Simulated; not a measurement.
C2H6In, charge -1, singlet, at a GFN2-xTB geometry of the parent state (such geometries of metal compounds can be far from the true shape) (a state made from the parent by changing its charge) (core potentials on In) (a gas-phase anion, which may not be bound at this level); B3LYP/def2-SV(P) run with an electronic-structure code.

Here is a job for the program.
Input for the program:
```yaml
crystal:
  periodic: [false, false, false]
  atoms:
    - {symbol: In, position_ang: [0.22209102, 0.00252529, 0.26012453]}
    - {symbol: C, position_ang: [0.99515327, 0.27581596, -1.99153319]}
    - {symbol: H, position_ang: [1.69127446, -0.51623116, -2.25950421]}
    - {symbol: H, position_ang: [1.47249947, 1.24515471, -2.11914099]}
    - {symbol: H, position_ang: [0.10558994, 0.21511946, -2.61559874]}
    - {symbol: C, position_ang: [-2.11912037, -0.28868504, 0.67609886]}
    - {symbol: H, position_ang: [-2.43430131, -1.17463738, 0.12790984]}
    - {symbol: H, position_ang: [-2.62698284, 0.58874743, 0.27981532]}
    - {symbol: H, position_ang: [-2.34673709, -0.40467801, 1.73302269]}
basis:
  gaussian:
    orbitals: def2-SV_P_.json
hamiltonian:
  xc: b3lyp
total_charge: -1
```
The basis file holds def2-SV(P) in the JSON format of the Basis Set Exchange.

Output, abridged:

```
Functional definition: B3LYP
819 factors; integrals over basis functions are off by at most 4.9e-4 eV
mean field evaluation 1: about -7338.6369 eV, gradient 4.9e1 eV
mean field evaluation 2: about -7329.3369 eV, gradient 7.1e1 eV
mean field evaluation 4: about -7344.8826 eV, gradient 1.1e0 eV
mean field evaluation 8: about -7344.9975 eV, gradient 4.5e-2 eV
mean field evaluation 16: about -7344.9975 eV, gradient 1.9e-5 eV
mean field -7344.99747436 eV, -269.9236785647 hartree, gradient 1.9e-5 eV, S^2 0.000000; 0 other end points of the search recorded, 0 dependent functions left out
reference -7344.99771901 eV, -269.9236875553 hartree; 20, 20 occupied and 46, 46 virtual orbitals, 819 factors
Total energy: -7344.99771901 eV, -269.9236875553 hartree
```
